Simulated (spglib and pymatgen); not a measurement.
Simulated powder pattern, Co Kα, λ = 1.79026 Å (kinematic, ideal powder, no thermal factors, no anomalous dispersion; the 14 strongest lines at most, above 1 %, up to 2θ = 90°):

| 2θ (°) | I/Imax (%) |
|---|---|
| 22.28 | 10 |
| 34.76 | 31 |
| 36.00 | 6.3 |
| 42.40 | 14 |
| 42.74 | 100 |
| 45.47 | 53 |
| 57.66 | 4.9 |
| 63.91 | 16 |
| 66.26 | 17 |
| 76.33 | 8.7 |
| 77.04 | 6.5 |
| 81.89 | 8.4 |
| 82.12 | 31 |
| 82.88 | 11 |

**Question.** Which structure gives this pattern?
(A) DyRh3C, Pm-3m (No. 221), a = b = c = 4.1478 Å, α = β = γ = 90.00°
(B) Dy(SiRh)2, I4/mmm (No. 139), a = b = 4.0366 Å, c = 9.9395 Å, α = β = γ = 90.00°
(C) DyIn5Rh, P4/mmm (No. 123), a = b = 4.6326 Å, c = 7.4251 Å, α = β = γ = 90.00°
(D) DyBRh3, Pm-3m (No. 221), a = b = c = 4.1730 Å, α = β = γ = 90.00°

**Answer.** C, DyIn5Rh, P4/mmm (No. 123), a = b = 4.6326 Å, c = 7.4251 Å, α = β = γ = 90.00°

Other candidates: Dy(SiRh)2, DFT-relaxed, Materials Project mp-2893; DyBRh3, DFT-relaxed, Materials Project mp-3183; DyRh3C, DFT-relaxed, Materials Project mp-15856.

Coordinates from mp-20996 of the Materials Project (computed, not measured). Analysis: spglib and pymatgen, 0.01 Å.
